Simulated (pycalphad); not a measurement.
Source of the numbers: pycalphad with the COST 507 light-alloy database (1999); pressure 1 atm. The data set is of 1999 and partly superseded. Phase fractions are per mole of atoms. Diffusion is slow at the low end, where real alloys seldom reach equilibrium.

### Question
Give the equilibrium state of Al-67.2Mg (at.%) at 350 K.

### Answer
ALMG_GAMMA, fraction 0.789, with 58.6 Mg at.%; hcp, fraction 0.211, with 99.31 Mg at.%.

Database names, with the compositions (at.%) that they take in these runs: ALMG_GAMMA: Mg 59 Al 40.
